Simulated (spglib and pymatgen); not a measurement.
# DyB2Rh3 in P6/mmm

Space group P6/mmm (No. 191); a = 5.366 Å, b = 5.366 Å, c = 3.146 Å, α = 90.00°, β = 90.00°, γ = 120.00°

| atom | site | symmetry | x | y | z |
|---|---|---|---|---|---|
| Dy | 1b | 6/mmm | 0.0000 | 0.0000 | 0.5000 |
| B | 2d | -6m2 | 0.3333 | 0.6667 | 0.5000 |
| Rh | 3f | mmm | 0.0000 | 0.5000 | 0.0000 |

In the conventional cell, repeated periodically, the Rh atom at (0.0000, 0.5000, 0.0000) of the first cell is removed; no atom relaxes.

Task: Which space group has the crystal after this change?

Result: Orthorhombic, point group mmm (order 8, from 24), Pearson symbol oS10. Sites in one of the equivalent settings:

Space group Cmmm (No. 65); a = 5.366 Å, b = 9.294 Å, c = 3.146 Å, α = 90.00°, β = 90.00°, γ = 90.00°

| atom | site | symmetry | x | y | z |
|---|---|---|---|---|---|
| Dy | 2d | mmm | 0.5000 | 0.5000 | 0.5000 |
| B | 4j | m2m | 0.5000 | 0.1667 | 0.5000 |
| Rh | 4e | ..2/m | 0.2500 | 0.2500 | 0.0000 |

The structure is the DFT-relaxed one (GGA, GGA+U or r2SCAN) of Materials Project entry mp-1025143. By spglib and pymatgen, symprec 0.01 Å.
